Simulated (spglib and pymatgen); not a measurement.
Simulated powder pattern, Cu Kα, λ = 1.54184 Å (kinematic, ideal powder, no thermal factors, no anomalous dispersion; the 14 strongest lines at most, above 1 %, up to 2θ = 90°):

```json
[
 {"2θ (°)": "18.76", "I/Imax (%)": "3.2"},
 {"2θ (°)": "32.79", "I/Imax (%)": "100"},
 {"2θ (°)": "38.04", "I/Imax (%)": "55"},
 {"2θ (°)": "42.74", "I/Imax (%)": "1.7"},
 {"2θ (°)": "54.90", "I/Imax (%)": "38"},
 {"2θ (°)": "65.44", "I/Imax (%)": "42"},
 {"2θ (°)": "68.74", "I/Imax (%)": "13"},
 {"2θ (°)": "81.37", "I/Imax (%)": "6.0"}
]
```

Task: Pick the candidate that matches the pattern.
A. ErInCu4, F-43m (No. 216), a = b = c = 7.1359 Å, α = β = γ = 90.00°
B. InNi3N, Pm-3m (No. 221), a = b = c = 3.8399 Å, α = β = γ = 90.00°
C. Ti3InN, Pm-3m (No. 221), a = b = c = 4.1879 Å, α = β = γ = 90.00°
D. Er3InN, Pm-3m (No. 221), a = b = c = 4.7305 Å, α = β = γ = 90.00°

Result: D, Er3InN, Pm-3m (No. 221), a = b = c = 4.7305 Å, α = β = γ = 90.00°

Other candidates: Ti3InN, DFT-relaxed, Materials Project mp-21233; ErInCu4, DFT-relaxed, Materials Project mp-1206262; InNi3N, DFT-relaxed, Materials Project mp-1070713.

Coordinates from mp-31058 of the Materials Project (computed, not measured). Analysis: spglib and pymatgen, 0.01 Å.
